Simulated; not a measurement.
# What GeH2 (model cell, started as CdI2 type) distorts into, part 2 of 3

Wanted: the energy along a soft mode of GeH2 (model cell, started as CdI2 type) and the structure at the end.

DFT PBEsol, scalar-relativistic, plane waves, PAW.

So far, highest frequency on the path or at a solved wavevector (cm⁻¹): step 2 (the dispersion) 937. Also lowest frequency on the path (cm⁻¹): step 2 -731.

The structure was built from a prototype and need not be the compound's stable phase.

## (4) The mode frozen in, largest atomic shift 0.32 Å

The atoms are moved along the unstable eigenvector, the largest shift by 0.32 Å, with the cell fixed.

The input, input.yaml:

```yaml
crystal:
  lattice:
    - [3.2636993612, 0.0, 0.0]
    - [-1.6318496806, 2.8264465571, 0.0]
    - [0.0, 0.0, 2.887496109]
  atoms:
    - { symbol: Ge, position: [0.0027215375, 0.0027215375, 0.0] }
    - { symbol: H, position: [0.2352850867, 0.56861842, 0.2221277422] }
    - { symbol: H, position: [0.56861842, 0.2352850867, 0.7778722578] }
kpoints:
  mp_grid: { grid: [12, 12, 16] }
hamiltonian:
  xc: pbesol
scf:
  occupations: { method: methfessel_paxton, width: 0.15 }
output:
  forces: true
  stress: true
  eigenvalues: true
```

Started as:

```console
> dft run input.yaml --threads 4 --pin off --max-ram 7168MiB --backend cpu --events-out ev --progress --plain --runs-dir out
```

Numbers of over 12 decimals in the logs are rounded to 6 here.

Output:

```text
[...]
Crystal: 3 atoms, lattice volume = 26.636 Å³
Basis set: ecut = 420 eV, 525 PW (Γ), exchange–correlation on 48×48×40 points (8 copies of the dense FFT grid, shifted against one another)
Bands: 12, of which v1, the nominal top of the filled ones, is band 8 counted from 1 (7 counted from 0)
Symmetry: 2 space group operations
[...]
k-points: 632 of 2304 (time reversal used)
[...]
--- Band table (eV; the first three rows and the last of 632) ---
  k-point 0: bands = [... 4 lower, -16.5783, -5.4493, 7.6577, 11.0802, 12.0412, 13.4333, 15.1232, 16.3420]
  k-point 1: bands = [... 4 lower, -16.5799, -5.3864, 7.4345, 11.1296, 12.0703, 13.4584, 14.2915, 17.4743]
  k-point 2: bands = [... 4 lower, -16.5842, -5.1988, 6.7747, 11.2748, 12.1395, 13.3257, 13.8208, 17.6609]
  k-point 631: bands = [... 4 lower, -16.5459, 1.3488, 1.8998, 5.5142, 6.2879, 11.3760, 14.5748, 14.8909]
[key lines of the parts left out:]
SCF converged after 5 iterations
Free energy (F): -4283.332588 eV
Fermi energy:    7.966482 eV
P = ⅓ Tr σ = 4.0907 GPa (40.907 kbar)
```

Run time: 3.1 s. Hardware: 4 threads of Arm Neoverse V2, shared host; peak memory 0.53 GiB; 12 s of CPU time.

This step gave:

* pressure: 4.091 GPa
* energy from the undistorted cell: -14.19 meV/atom

The energy, extrapolated to zero smearing, is -14.19 meV/atom against the undistorted cell.

The run ends at a pressure of 4.09 GPa, with forces up to 0.22 eV/Å.

## (5) Energy along the mode, all amplitudes (two of the runs are shown above)

An imaginary frequency means negative curvature, so the energy should fall and then rise again as anharmonic terms take over.

Numbers from this step:

```
depth at the lowest point sampled  : 14.19 meV/atom
largest atomic shift at that point : 0.32 Å
```

The energy from the parent by largest atomic shift:

```tsv
largest atomic shift (Å)	energy from the parent (meV/atom)
0.000	0
0.040	-0.547
0.080	-2.10
0.140	-5.81
0.220	-11.4
0.320	-14.2
0.450	1.94
0.600	74.3
```

Displacement at unit largest shift by atom:

```tsv
atom	x (Å)	y (Å)	z (Å)	size
Ge1	0.014	0.024	0.000	0.028
H2	-0.500	-0.866	0.000	1.000
H3	-0.500	-0.866	0.000	1.000
```

The lowest of the steps tried is at 0.32 Å, 14.2 meV/atom below the parent; the bottom of the well need not coincide with a step.

## (6) Relaxation from the frozen mode

Starting from the lowest point found, all atoms and the cell are let go, so that strain and other modes of the same symmetry can join in.

Changes to input.yaml since step 4:

```diff
@@ -19 +19,6 @@
   eigenvalues: true
+relax:
+  adjacent_minimum: "off"
+  f_tol: 0.002
+  max_steps: 120
+  cell: { stress_tol: 0.03 }
```

Output:

```text
[...]
Crystal: 3 atoms, lattice volume = 26.636 Å³
Basis set: ecut = 420 eV, 525 PW (Γ), exchange–correlation on 48×48×40 points (8 copies of the dense FFT grid, shifted against one another)
Bands: 12, of which v1, the nominal top of the filled ones, is band 8 counted from 1 (7 counted from 0)
Symmetry: 2 space group operations
[...]
k-points: 632 of 2304 (time reversal used)
[...]
SCF iter   1: F=—  HF=-4283.333514 eV  |F-HF|=—  |Δ(HF+E_count)|=         —  Δρ=4.18e-3  dr2=2.44e-3  ethr=1.77e-3  ⟨swp⟩=4.9  Hψ=38316  notcnv=0
[...]
SCF iter   5: F=-4283.332588 eV  HF=-4283.332588 eV  |F-HF|=6.54e-8  |Δ(HF+E_count)|=   1.34e-7  S|Δr|=    0.00e0  Δρ=1.78e-5  dr2=3.20e-8  ethr=6.25e-10  ⟨swp⟩=5.2  Hψ=35493  notcnv=0
SCF 1 converged in 5 iterations: F = -4283.332588 eV  dr2 = 3.20e-8
[...]
relax step   1: F+E_penalty+E_count = -4283.33258790 eV  Δ(F+E_penalty+E_count) = +0.000e0 eV  max|allowed force component| = 1.853e-1 eV/Å  Δτ_max = 0.0000 Å  P = +4.091 GPa  Ω = 26.636 Å³  (5 SCF iters, dr2 threshold 1.00e-7 eV, accepted)
Crystal: 3 atoms, lattice volume = 28.481 Å³
Basis set: ecut = 420 eV, 569 PW (Γ), exchange–correlation on 48×48×40 points (8 copies of the dense FFT grid, shifted against one another)
[...]
SCF iter   5: F=-4283.391130 eV  HF=-4283.391130 eV  |F-HF|=7.79e-9  |Δ(HF+E_count)|=   9.19e-7  S|Δr|=    0.00e0  Δρ=2.54e-5  dr2=1.12e-7  ethr=1.87e-9  ⟨swp⟩=5.8  Hψ=37272  notcnv=0
SCF 2 converged in 5 iterations: F = -4283.391130 eV  dr2 = 1.12e-7
relax step   2: F+E_penalty+E_count = -4283.39112968 eV  Δ(F+E_penalty+E_count) = -5.854e-2 eV  max|allowed force component| = 2.255e-1 eV/Å  Δτ_max = 0.0631 Å  P = -0.777 GPa  Ω = 28.481 Å³  energy of the carried Pulay correction = -1.689e-3 eV  (5 SCF iters, dr2 threshold 3.00e-7 eV, accepted)
Crystal: 3 atoms, lattice volume = 29.122 Å³
[...]
SCF iter   5: F=-4283.440053 eV  HF=-4283.440053 eV  |F-HF|=3.44e-8  |Δ(HF+E_count)|=   1.66e-7  S|Δr|=    0.00e0  Δρ=3.00e-5  dr2=1.39e-7  ethr=1.87e-9  ⟨swp⟩=4.2  Hψ=37288  notcnv=0
SCF 3 converged in 5 iterations: F = -4283.440053 eV  dr2 = 1.39e-7
relax step   3: F+E_penalty+E_count = -4283.44005300 eV  Δ(F+E_penalty+E_count) = -4.892e-2 eV  max|allowed force component| = 3.431e-1 eV/Å  Δτ_max = 0.0759 Å  P = -1.508 GPa  Ω = 29.122 Å³  energy of the carried Pulay correction = -2.250e-3 eV  (5 SCF iters, dr2 threshold 3.00e-7 eV, accepted)
[... from here on, the SCF cycles and remarks between the steps are left out ...]
relax step   4: F+E_penalty+E_count = -4283.49331172 eV  Δ(F+E_penalty+E_count) = -5.326e-2 eV  max|allowed force component| = 2.240e-1 eV/Å  Δτ_max = 0.0837 Å  P = -1.461 GPa  Ω = 29.784 Å³  energy of the carried Pulay correction = -2.816e-3 eV  (5 SCF iters, dr2 threshold 3.00e-7 eV, accepted)
relax step   5: F+E_penalty+E_count = -4283.52350327 eV  Δ(F+E_penalty+E_count) = -3.019e-2 eV  max|allowed force component| = 9.382e-2 eV/Å  Δτ_max = 0.0610 Å  P = +0.646 GPa  Ω = 29.830 Å³  energy of the carried Pulay correction = -2.854e-3 eV  (5 SCF iters, dr2 threshold 3.00e-7 eV, accepted)
relax step   6: F+E_penalty+E_count = -4283.54223090 eV  Δ(F+E_penalty+E_count) = -1.873e-2 eV  max|allowed force component| = 4.581e-2 eV/Å  Δτ_max = 0.1617 Å  P = -1.516 GPa  Ω = 30.864 Å³  energy of the carried Pulay correction = -3.710e-3 eV  (5 SCF iters, dr2 threshold 3.00e-7 eV, accepted)
relax step   7: F+E_penalty+E_count = -4283.56563310 eV  Δ(F+E_penalty+E_count) = -2.340e-2 eV  max|allowed force component| = 1.799e-1 eV/Å  Δτ_max = 0.1812 Å  P = -0.062 GPa  Ω = 30.423 Å³  energy of the carried Pulay correction = -3.349e-3 eV  (6 SCF iters, dr2 threshold 3.00e-7 eV, accepted)
relax step   8: F+E_penalty+E_count = -4283.60943613 eV  Δ(F+E_penalty+E_count) = -4.380e-2 eV  max|allowed force component| = 1.687e-1 eV/Å  Δτ_max = 0.1959 Å  P = +0.072 GPa  Ω = 30.263 Å³  energy of the carried Pulay correction = -3.217e-3 eV  (6 SCF iters, dr2 threshold 3.00e-7 eV, accepted)
relax step   9: F+E_penalty+E_count = -4283.61504669 eV  Δ(F+E_penalty+E_count) = -5.611e-3 eV  max|allowed force component| = 1.824e-1 eV/Å  Δτ_max = 0.1956 Å  P = +2.116 GPa  Ω = 29.952 Å³  energy of the carried Pulay correction = -2.957e-3 eV  (6 SCF iters, dr2 threshold 3.00e-7 eV, accepted)
relax step  10: F+E_penalty+E_count = -4283.63390684 eV  Δ(F+E_penalty+E_count) = -1.886e-2 eV  max|allowed force component| = 1.290e-2 eV/Å  Δτ_max = 0.1157 Å  P = -0.200 GPa  Ω = 30.454 Å³  energy of the carried Pulay correction = -3.375e-3 eV  (5 SCF iters, dr2 threshold 3.00e-7 eV, accepted)
relax step  11: F+E_penalty+E_count = -4283.63435466 eV  Δ(F+E_penalty+E_count) = -4.478e-4 eV  max|allowed force component| = 1.670e-3 eV/Å  Δτ_max = 0.0139 Å  P = -0.057 GPa  Ω = 30.416 Å³  energy of the carried Pulay correction = -3.343e-3 eV  (4 SCF iters, dr2 threshold 3.00e-7 eV, accepted)
relax step  12: F+E_penalty+E_count = -4283.63438560 eV  Δ(F+E_penalty+E_count) = -3.094e-5 eV  max|allowed force component| = 3.776e-4 eV/Å  Δτ_max = 0.0034 Å  P = +0.000 GPa  Ω = 30.396 Å³  energy of the carried Pulay correction = -3.327e-3 eV  (4 SCF iters, dr2 threshold 2.62e-8 eV, accepted)
relax step  13: F+E_penalty+E_count = -4283.73120067 eV  Δ(F+E_penalty+E_count) = -9.682e-2 eV  max|allowed force component| = 3.974e-4 eV/Å  Δτ_max = 0.0000 Å  P = +3.436 GPa  Ω = 30.396 Å³  stress off target by 9.14e0 GPa  SCF on the basis re-selected at this cell (its energy is not comparable with the rows above)  (8 SCF iters)
relax step  14: F+E_penalty+E_count = -4283.78657024 eV  Δ(F+E_penalty+E_count) = -5.537e-2 eV  max|allowed force component| = 3.852e-3 eV/Å  Δτ_max = 0.0007 Å  P = +2.405 GPa  Ω = 31.104 Å³  energy of the carried Pulay correction = -7.266e-4 eV  (5 SCF iters, dr2 threshold 3.00e-7 eV, accepted)
relax step  15: F+E_penalty+E_count = -4283.82513050 eV  Δ(F+E_penalty+E_count) = -3.856e-2 eV  max|allowed force component| = 2.638e-3 eV/Å  Δτ_max = 0.0007 Å  P = +1.115 GPa  Ω = 31.844 Å³  energy of the carried Pulay correction = -1.571e-3 eV  (5 SCF iters, dr2 threshold 3.00e-7 eV, accepted)
relax step  16: F+E_penalty+E_count = -4283.85035318 eV  Δ(F+E_penalty+E_count) = -2.522e-2 eV  max|allowed force component| = 1.960e-3 eV/Å  Δτ_max = 0.0016 Å  P = +0.436 GPa  Ω = 32.327 Å³  energy of the carried Pulay correction = -2.190e-3 eV  (5 SCF iters, dr2 threshold 3.00e-7 eV, accepted)
relax step  17: F+E_penalty+E_count = -4283.86216890 eV  Δ(F+E_penalty+E_count) = -1.182e-2 eV  max|allowed force component| = 3.022e-3 eV/Å  Δτ_max = 0.0021 Å  P = -0.065 GPa  Ω = 32.616 Å³  energy of the carried Pulay correction = -2.604e-3 eV  (4 SCF iters, dr2 threshold 3.00e-7 eV, accepted)
relax step  18: F+E_penalty+E_count = -4283.86300472 eV  Δ(F+E_penalty+E_count) = -8.358e-4 eV  max|allowed force component| = 8.740e-5 eV/Å  Δτ_max = 0.0011 Å  P = +0.042 GPa  Ω = 32.563 Å³  energy of the carried Pulay correction = -2.552e-3 eV  (3 SCF iters, dr2 threshold 3.00e-7 eV, accepted)
relax step  19: F+E_penalty+E_count = -4283.86299195 eV  Δ(F+E_penalty+E_count) = +1.276e-5 eV  max|allowed force component| = 1.339e-4 eV/Å  Δτ_max = 0.0002 Å  P = -0.005 GPa  Ω = 32.583 Å³  energy of the carried Pulay correction = -2.578e-3 eV  (3 SCF iters, dr2 threshold 1.56e-8 eV, accepted)
relax step  20: F+E_penalty+E_count = -4283.87408826 eV  Δ(F+E_penalty+E_count) = -1.110e-2 eV  max|allowed force component| = 1.319e-4 eV/Å  Δτ_max = 0.0000 Å  P = +0.360 GPa  Ω = 32.583 Å³  stress off target by 1.07e0 GPa  SCF on the basis re-selected at this cell (its energy is not comparable with the rows above)  (8 SCF iters)
relax step  21: F+E_penalty+E_count = -4283.87600287 eV  Δ(F+E_penalty+E_count) = -1.915e-3 eV  max|allowed force component| = 4.221e-4 eV/Å  Δτ_max = 0.0001 Å  P = +0.053 GPa  Ω = 32.731 Å³  energy of the carried Pulay correction = -1.212e-4 eV  (4 SCF iters, dr2 threshold 3.00e-7 eV, accepted)
relax step  22: F+E_penalty+E_count = -4283.87622088 eV  Δ(F+E_penalty+E_count) = -2.180e-4 eV  max|allowed force component| = 9.204e-4 eV/Å  Δτ_max = 0.0004 Å  P = +0.010 GPa  Ω = 32.754 Å³  energy of the carried Pulay correction = -1.377e-4 eV  (3 SCF iters, dr2 threshold 1.72e-7 eV, accepted)
[...]
SCF iter   6: F=-4283.876414 eV  HF=-4283.876414 eV  |F-HF|=2.91e-11  |Δ(HF+E_count)|=  3.89e-10  S|Δr|=    0.00e0  Δρ=1.35e-7  dr2=6.72e-12  ethr=1.00e-12  ⟨swp⟩=5.4  Hψ=27494  notcnv=0
SCF 23 converged in 6 iterations: F = -4283.876414 eV  dr2 = 6.72e-12
relax step  23: F+E_penalty+E_count = -4283.87641436 eV  Δ(F+E_penalty+E_count) = -1.935e-4 eV  max|allowed force component| = 9.738e-4 eV/Å  Δτ_max = 0.0000 Å  P = +0.011 GPa  Ω = 32.754 Å³  stress off target by 2.98e-2 GPa  SCF on the basis re-selected at this cell (its energy is not comparable with the rows above)  (6 SCF iters)
[...]
SCF converged after 6 iterations
[...]
Free energy (F): -4283.876414 eV
[...]
Internal energy: -4283.875913 eV  (E = F + TS)
E sigma→0 (E₀):  -4283.876289 eV
Entropy (-TS):   -0.000501 eV (-0.167 meV/atom)
Fermi energy:    5.433905 eV
Step filling:    the computed levels leave a gap of 0.0230 eV = 0.2 smearing widths at the electron count; against every level under it full and every level over it empty, smearing changes F+E_penalty+E_count by -0.143 meV and its σ→0 estimate by -0.018 meV
[...]
--- Forces (eV/Å), atoms counted from 1 ---
  atom   1  Ge     0.00035890     0.00062163    -0.00000000
  atom   2  H      0.00061487    -0.00076941    -0.00012446
  atom   3  H     -0.00097376     0.00014779     0.00012446
  max |Σ_I F_I| component: 1.77e-8 eV/Å
--- Stress (GPa, compression-positive) ---
        0.016325       0.007781      -0.009029
        0.007781       0.025309       0.005213
       -0.009029       0.005213      -0.009180
  P = ⅓ Tr σ = 0.0108 GPa (0.108 kbar)
--- Band table (eV; the first three rows and the last of 632) ---
  k-point 0: bands = [... 4 lower, -18.8849, -6.9744, 3.4358, 6.0305, 6.0313, 7.8926, 15.0138, 15.7217]
  k-point 1: bands = [... 4 lower, -18.8890, -6.8964, 3.4882, 6.1118, 6.1126, 7.8950, 13.4543, 16.9355]
  k-point 2: bands = [... 4 lower, -18.9008, -6.6633, 3.6416, 6.3529, 6.3537, 7.8087, 11.6713, 17.8834]
  k-point 631: bands = [... 4 lower, -18.8140, 1.0112, 1.0160, 1.1677, 3.2202, 10.4598, 10.4650, 11.9774]
--- Relaxed structure (20 steps of the walk, 20 accepted, 3 SCFs on fresh bases) ---
  F+E_penalty+E_count = -4283.87641436 eV   max|allowed force component| = 9.738e-4 eV/Å   (the final SCF, on the basis selected at the relaxed cell)
  cell:  # Å, volume = 32.7537 Å³
    - [3.430985, 0.918294, 0.000447247]
    - [-0.920227, 3.430467, -0.000447247]
    - [0.000395694, -0.000228454, 2.596426]
  atoms:
    - { symbol: Ge, position: [0.102194, 0.102194, 0] }
    - { symbol: H, position: [0.102174, 0.602257, 5.5103397574962126e-5] }
    - { symbol: H, position: [0.602257, 0.102174, 0.999945] }
```

The job ended after 1.8 min (4 threads; peak memory 0.62 GiB; 7.1 min of CPU time).

Step by step (22 of 23):

```tsv
step	energy less that of the first step (eV)	largest force component (eV/Å)	pressure (GPa)	volume (Å³)
1	0.0000	0.1853	4.09	26.64
2	-0.0585	0.2255	-0.78	28.48
3	-0.1075	0.3431	-1.51	29.12
4	-0.1607	0.2240	-1.46	29.78
5	-0.1909	0.0938	0.65	29.83
6	-0.2096	0.0458	-1.52	30.86
7	-0.2330	0.1799	-0.06	30.42
8	-0.2768	0.1687	0.07	30.26
9	-0.2825	0.1824	2.12	29.95
10	-0.3013	0.0129	-0.20	30.45
11	-0.3018	0.0017	-0.06	30.42
13*	-0.3986	0.0004	3.44	30.40
14	-0.4540	0.0039	2.40	31.10
15	-0.4925	0.0026	1.12	31.84
16	-0.5178	0.0020	0.44	32.33
17	-0.5296	0.0030	-0.07	32.62
18	-0.5304	0.0001	0.04	32.56
19	-0.5304	0.0001	0.00	32.58
20*	-0.5415	0.0001	0.36	32.58
21	-0.5434	0.0004	0.05	32.73
22	-0.5436	0.0009	0.01	32.75
23*	-0.5438	0.0010	0.01	32.75
```

Relaxation steps marked * repeat the geometry before them on a plane-wave basis chosen anew for their cell, so energy and pressure can jump there. Other such steps can lie between the rows shown.

The run keeps the 2 symmetry operations that it works with, so distortions that break them were not tested.

```tsv
cell as run	before	after	change
a (Å)	3.264	3.552	+8.8 %
b (Å)	3.264	3.552	+8.8 %
c (Å)	2.887	2.596	-10.1 %
α (°)	90.00	90.01	+0.0 %
β (°)	90.00	89.99	-0.0 %
γ (°)	120.00	90.03	-25.0 %
volume (Å³/atom)	8.88	10.92	+23.0 %
```

The atoms that moved most (Å, as changes of fractional coordinates times the final cell):

```tsv
atom	dx	dy	dz	length
H3	0.238	-0.426	0.577	0.755
H2	-0.488	-0.007	-0.577	0.755
Ge1	0.250	0.433	0.000	0.500
```

Final coordinates:

```xyz
3
Lattice="3.4310 0.9183 0.0004 -0.9202 3.4305 -0.0004 0.0004 -0.0002 2.5964" Properties=species:S:1:pos:R:3 pbc="T T T"
Ge    0.2566    0.4444    0.0000
H    -0.2037    2.1598   -0.0001
H     1.9727    0.9033    2.5965
```

Numbers from this step:

```yaml
pressure: 0.01082 GPa
volume_per_atom: 10.92 Å³
```

The distorted start has space group C2; the relaxation ends in P4/mmm.

## (7) The new phase in its own primitive cell

The relaxed structure is symmetrised, reduced to its primitive cell and relaxed tightly, as its phonons need.

input.yaml, the sections that differ from step 6:

```yaml
crystal:
  lattice:
    - [3.5517490576, 0.0, 0.0]
    - [0.0, 3.5517490576, 0.0]
    - [0.0, 0.0, 2.596426519]
  atoms:
    - { symbol: Ge, position: [0.0, 0.0, 0.0] }
    - { symbol: H, position: [0.0, 0.5, 0.0] }
    - { symbol: H, position: [0.5, 0.0, 0.0] }
kpoints:
  mp_grid: { grid: [10, 10, 14] }
relax:
  adjacent_minimum: "off"
  f_tol: 0.001
  max_steps: 60
  cell: { stress_tol: 0.01 }
# hamiltonian, scf, output: as in step 6
```

Output:

```text
[...]
Crystal: 3 atoms, lattice volume = 32.754 Å³
Basis set: ecut = 420 eV, 653 PW (Γ), exchange–correlation on 48×48×36 points (8 copies of the dense FFT grid, shifted against one another)
Bands: 12, of which v1, the nominal top of the filled ones, is band 8 counted from 1 (7 counted from 0)
Symmetry: 16 space group operations
[...]
k-points: 168 of 1400
[...]
k-point 167: bands = [... 4 lower, -18.8396, 0.9466, 0.9466, 1.0963, 3.2509, 10.4388, 10.4388, 11.9006]
--- Relaxed structure (3 steps of the walk, 3 accepted, 1 SCFs on fresh bases) ---
[...]
cell:  # Å, volume = 32.8286 Å³
    - [3.545718, 0, 0.0]
    - [0, 3.545718, 0.0]
    - [0.0, 0.0, 2.611222]
  atoms:
    - { symbol: Ge, position: [0, 0, 0.0] }
    - { symbol: H, position: [0, 0.500000, 0.0] }
    - { symbol: H, position: [0.500000, 0, 0.0] }
[key lines of the parts left out:]
SCF converged after 7 iterations
Free energy (F): -4283.867762 eV
Fermi energy:    5.627152 eV
P = ⅓ Tr σ = -0.0031 GPa (-0.031 kbar)
```

Wall time 3.6 s (4 threads); peak memory 0.37 GiB; 13 s of CPU time.

(Continued in part 3 of 3.)

[Logs are printed without paths, hosts, clocks, repeated set-up lines and the standing remarks that a program may print on its own settings, such as how far it seeks lower states.]

[Hosts, paths, dates, database ids (printed as entryN), source tags and the programs' standing remarks are cut or masked in the printed files.]
